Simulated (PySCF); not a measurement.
Gas-phase reaction: Ge₂H₆ + 4 HF = 2 GeF₂ + 5 H₂

Computed with PySCF and rigid-rotor harmonic-oscillator thermochemistry at 1 bar. † marks an energy on the PBE0/def2-TZVP geometry and frequencies; other levels use their own. MP2 and CCSD(T) freeze the core. 6-31G* has spherical d functions here. All species are closed-shell singlets. B3LYP is the form with VWN-RPA correlation. Ge: all electrons, no relativistic terms. MP2 isn't extrapolated to the basis-set limit; its ΔH°(298 K) is -95.0 kJ in def2-SVP and -80.7 kJ in def2-TZVPP. CCSD(T) isn't extrapolated to the basis-set limit; its ΔH°(298 K) is -94.5 kJ in def2-SVP and -75.6 kJ in def2-TZVPP. The harmonic model lacks anharmonicity and excited electronic states, which grow with temperature; levels with a mode under 35 cm⁻¹ are left out. Internal rotation in Ge₂H₆ is treated as a harmonic vibration of one conformer, which makes the entropy rough.

ΔH° and ΔS° at 298 K: B3LYP/6-31G* -330 kJ, 198 J/K; CCSD(T)/def2-SVP† -94 kJ, 200 J/K; CCSD(T)/def2-TZVPP† -76 kJ, 200 J/K; HF/def2-TZVP† -111 kJ, 200 J/K; MP2/def2-SVP† -95 kJ, 200 J/K; MP2/def2-TZVPP† -81 kJ, 200 J/K.

Task: With the heat capacities included, give log10 K (1 bar) at 600, 800, 1400, 1800, 2500 K from B3LYP/6-31G*, CCSD(T)/def2-SVP†, CCSD(T)/def2-TZVPP†, HF/def2-TZVP†, MP2/def2-SVP†, MP2/def2-TZVPP†.

Result: 
| T (K) | B3LYP/6-31G* | CCSD(T)/def2-SVP† | CCSD(T)/def2-TZVPP† | HF/def2-TZVP† | MP2/def2-SVP† | MP2/def2-TZVPP† |
|---|---|---|---|---|---|---|
| 600 | 39.4 | 19.0 | 17.3 | 20.5 | 19.0 | 17.8 |
| 800 | 32.4 | 17.1 | 15.9 | 18.2 | 17.2 | 16.2 |
| 1400 | 23.4 | 14.7 | 14.0 | 15.4 | 14.7 | 14.2 |
| 1800 | 20.6 | 13.9 | 13.4 | 14.4 | 14.0 | 13.5 |
| 2500 | 17.8 | 13.1 | 12.7 | 13.4 | 13.1 | 12.8 |
